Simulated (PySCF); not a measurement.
Gas-phase reaction: 3 H3SiOH + 4 SiH = (H2SiO)3 + i-Si4H10

Computed with PySCF and rigid-rotor harmonic-oscillator thermochemistry at 1 bar. † marks an energy on the PBE0/def2-TZVP geometry and frequencies. Open shells (unrestricted): SiH (multiplicity 2); the rest are closed-shell singlets. Spin-orbit splitting is ignored; it lowers the true energy and changes the entropy of SiH. B3LYP is the form with VWN-RPA correlation. H3SiOH, (H2SiO)3: computed as isolated molecules; such fragments, hydroxides, amides, oligomers or adducts are transient or little studied in the gas.

```
level               ΔH°(298 K), kJ
------------------  --------------
B3LYP/def2-TZVP†             -1591
BLYP/def2-TZVP†                ___
M06-2X/def2-TZVP†            -1698
PBE0/def2-SVP†                 ___
r2SCAN/def2-TZVP†              ___
ωB97X-V/def2-TZVP†           -1748
```

### Question
What belongs in the gaps?

### Answer

- BLYP/def2-TZVP†, ΔH°(298 K), kJ: -1523
- PBE0/def2-SVP†, ΔH°(298 K), kJ: -1665
- r2SCAN/def2-TZVP†, ΔH°(298 K), kJ: -1748
